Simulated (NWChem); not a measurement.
Molecule: C$_{3}$H$_{4}$ClF; SMILES Cl/C(=C/C)F

Results from NWChem. Pople sets run with spherical d functions. Geometry: optimised at B3LYP/6-31G* (spherical d). COSMO at M05-2X/6-31G*, default radii, gas-phase geometry; f = (ε − 1)/ε scales the surface charges.

```csv
row,f,electrostatic solvation energy (kcal/mol)
ε = 1.5,0.3333,-0.59
ε = 2.0,0.5000,withheld
ε = 2.4,0.5833,-1.07
ε = 3.9,0.7436,-1.40
ε = 4.8,0.7917,-1.50
```

Question: Fit a straight line of the last column on the one before it, predict the withheld value, and compare with the run.

Answer: 
1. Means of the 4 shown rows: x = 0.61298, y = -1.140. Slope Σ(x − x̄)(y − ȳ)/Σ(x − x̄)² = -0.2542/0.1281 = -1.984; intercept 0.076.
2. The shown rows scatter about the line by 0.007 (root mean square); the largest residual is +0.01, at ε = 2.4.
3. At x = 0.5000 (ε = 2.0; inside the shown range) the line gives -0.92.
4. The run gives -0.91, +0.01 from the line.
